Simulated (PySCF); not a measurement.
Gas-phase reaction: 2 GeH3 + C2H6 ⇌ 2 CH3GeH3

Computed with PySCF and rigid-rotor harmonic-oscillator thermochemistry at 1 bar. † marks an energy on the PBE0/def2-TZVP geometry and frequencies. CCSD(T) freezes the core. Open shells (unrestricted): GeH3 (multiplicity 2); the rest are closed-shell singlets. Ge: all electrons, no relativistic terms. GeH3: computed as isolated molecules; such fragments, hydroxides, amides, oligomers or adducts are transient or little studied in the gas. CCSD(T) isn't extrapolated to the basis-set limit; its ΔH°(298 K) is -255.5 kJ in def2-SVP and -290.2 kJ in def2-TZVPP. The harmonic model lacks anharmonicity and excited electronic states, which grow with temperature; levels with a mode under 35 cm⁻¹ are left out. Internal rotation in C2H6, CH3GeH3 is treated as a harmonic vibration of one conformer, which makes the entropy rough.

ΔH° and ΔS° at 298 K: CCSD(T)/def2-SVP† -255 kJ, -149 J/K; CCSD(T)/def2-TZVPP† -290 kJ, -149 J/K; HF/def2-TZVP† -194 kJ, -149 J/K.

Question: With the heat capacities included, give log10 K (1 bar) at 600, 800, 1000, 1400, 2000 K from CCSD(T)/def2-SVP†, CCSD(T)/def2-TZVPP†, HF/def2-TZVP†.

Answer: 
```tsv
T (K)	CCSD(T)/def2-SVP†	CCSD(T)/def2-TZVPP†	HF/def2-TZVP†
600	14.6	17.6	9.2
800	9.1	11.4	5.1
1000	5.9	7.7	2.7
1400	2.3	3.6	0.0
2000	-0.3	0.6	-1.9
```
